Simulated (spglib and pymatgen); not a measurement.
## Re₃Ru in Imm2

Space group Imm2 (No. 44); a = 2.7419 Å, b = 8.8175 Å, c = 4.7929 Å, α = β = γ = 90.00°

```
atom  site  symmetry       x       y       z
----  ----  --------  ------  ------  ------
Re      2b       mm2  0.0000  0.5000  0.3282
Re      4d       m..  0.0000  0.2517  0.0017
Ru      2a       mm2  0.0000  0.0000  0.3350
```

Do the factor-group analysis of the Γ-point phonons.

Point group mm2, 4 atoms in the primitive cell, 12 modes. Γ = 4A1 + A2 + 3B1 + 4B2. Acoustic: A1 + B1 + B2. IR active: 3A1 + 2B1 + 3B2. Raman active: 3A1 + A2 + 2B1 + 3B2. Silent: none. (Labels as in phonopy's character tables, standard setting.)

Structure: Materials Project mp-974455, relaxed with DFT. By spglib and pymatgen, symprec 0.01 Å.
